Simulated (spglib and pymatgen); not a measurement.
```cif
data_S6TiZr
_chemical_formula_sum 'Zr1 Ti1 S6'
_space_group_name_H-M_alt 'Pm'
_space_group_IT_number 6
_space_group_name_Hall 'P -2y'
_cell_length_a 5.11990
_cell_length_b 3.53592
_cell_length_c 9.11412
_cell_angle_alpha 90.000
_cell_angle_beta 96.542
_cell_angle_gamma 90.000
loop_
_atom_site_label
_atom_site_type_symbol
_atom_site_symmetry_multiplicity
_atom_site_Wyckoff_symbol
_atom_site_fract_x
_atom_site_fract_y
_atom_site_fract_z
_atom_site_occupancy
Zr1 Zr 1 a 0.72090 0.00000 0.35210 1
Ti1 Ti 1 b 0.28070 0.50000 0.65190 1
S1 S 1 b 0.48140 0.50000 0.17600 1
S2 S 1 a 0.51170 0.00000 0.81480 1
S3 S 1 b 0.88360 0.50000 0.17320 1
S4 S 1 a 0.11690 0.00000 0.81570 1
S5 S 1 b 0.76290 0.50000 0.55890 1
S6 S 1 a 0.24190 0.00000 0.45740 1
```

### Question
Compute the powder pattern for Co Kα radiation (λ = 1.79026 Å).

### Answer
Simulated powder pattern, Co Kα, λ = 1.79026 Å (kinematic, ideal powder, no thermal factors, no anomalous dispersion; the 30 strongest lines at most, above 1 %, up to 2θ = 90°):

```tsv
2θ (°)	d (Å)	I/Imax (%)	hkl
11.35	9.055	100	(001)
20.27	5.087	9.7	(100)
22.11	4.668	39	(-1 0 1)
22.81	4.527	15	(002)
24.41	4.234	33	(101)
28.87	3.591	8.8	(-1 0 2)
37.47	2.787	97	(012)
41.21	2.543	7.6	(200)
41.53	2.525	10.0	(-2 0 1)
44.21	2.379	16	(201)
44.29	2.375	10	(112)
45.11	2.334	12	(-2 0 2)
45.90	2.296	13	(013)
46.59	2.264	5.3	(004)
48.87	2.164	22	(-1 1 3)
51.39	2.065	10	(210)
51.66	2.055	18	(-2 1 1)
52.40	2.028	22	(113)
53.59	1.986	4.3	(104)
53.94	1.974	17	(211)
54.72	1.948	11	(-2 1 2)
56.01	1.906	8.2	(014)
58.07	1.844	8.8	(-1 1 4)
58.08	1.844	6.7	(203)
59.80	1.796	4.8	(-2 0 4)
60.72	1.771	6.6	(-1 0 5)
60.84	1.768	17	(020)
65.81	1.648	6.7	(105)
78.22	1.419	5.6	(221)
78.87	1.409	4.4	(-2 2 2)
```

The structure is the DFT-relaxed one (GGA, GGA+U or r2SCAN) of Materials Project entry mp-1215190. By spglib and pymatgen, symprec 0.01 Å.
